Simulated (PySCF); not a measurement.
Gas-phase reaction: 2 CS + S2 → 2 CS2

Method: PySCF energies plus ideal-gas RRHO corrections (1 bar). Table values come from the NASA 1993 polynomials. † marks an energy on the PBE0/def2-TZVP geometry and frequencies. MP2 and CCSD(T) freeze the core. Open shells (unrestricted): S2 (multiplicity 3); the rest are closed-shell singlets. B3LYP is the form with VWN-RPA correlation. MP2 isn't extrapolated to the basis-set limit; its ΔH°(298 K) is -517.9 kJ in def2-SVP and -524.4 kJ in def2-TZVPP. CCSD(T) isn't extrapolated to the basis-set limit; its ΔH°(298 K) is -455.8 kJ in def2-SVP and -451.8 kJ in def2-TZVPP. The harmonic model lacks anharmonicity and excited electronic states, which grow with temperature; levels with a mode under 35 cm⁻¹ are left out. The table's entry may be an old estimate for CS, S2 (not checked at source). Warning, large T1 diagnostic: CS, CS2 (CCSD(T)/def2-SVP†).

| level | ΔH°(298 K), kJ | minus table | ΔG°(1000 K), kJ |
|---|---|---|---|
| table | -455.2 | - | -284.0 |
| B3LYP/def2-TZVP† | -485.1 | -29.9 | -312.5 |
| BLYP/def2-TZVP† | -486.6 | -31.4 | -314.1 |
| CCSD(T)/def2-SVP† | -455.8 | -0.6 | -283.2 |
| HF/def2-TZVP† | -336.6 | 118.6 | -164.1 |
| M06-2X/def2-TZVP† | -484.6 | -29.4 | -312.0 |
| MP2/def2-TZVPP† | -524.4 | -69.2 | -351.9 |
| PBE/def2-TZVP† | -530.5 | -75.3 | -357.9 |
| PBE0/def2-QZVP† | -510.8 | -55.6 | -338.3 |
| PBE0/def2-SVP† | -537.0 | -81.8 | -364.4 |
| ωB97M-V/def2-TZVP† | -464.0 | -8.8 | -291.5 |
| ωB97X-V/def2-TZVP† | -466.0 | -10.8 | -293.5 |
